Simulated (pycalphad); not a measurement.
CALPHAD calculation (pycalphad, COST 507 light-alloy database (1999)), 1 atm. The data set is of 1999 and partly superseded. Kinetics are ignored, which matters at the lower temperatures.

**Question.** How does the equilibrium phase assembly of Al-1.76Cu-1.24Mg (at.%) change on cooling from 1100 K to 380 K?

**Answer.** 
| T (K) | phases above | phases below |
|---|---|---|
| 917.3 | liquid | fcc + liquid |
| 825.1 | fcc + liquid | fcc |
| 762.9 | fcc | ALCU_THETA + fcc |
| 654.0 | ALCU_THETA + fcc | ALCU_THETA + fcc + SPHASE |
Changes were sought between steps of 40 K, so a narrower field can be missed.

Database names, with the compositions (at.%) that they take in these runs: ALCU_THETA: Al 67 Cu 32; SPHASE: Al 50 Cu 25 Mg 25.
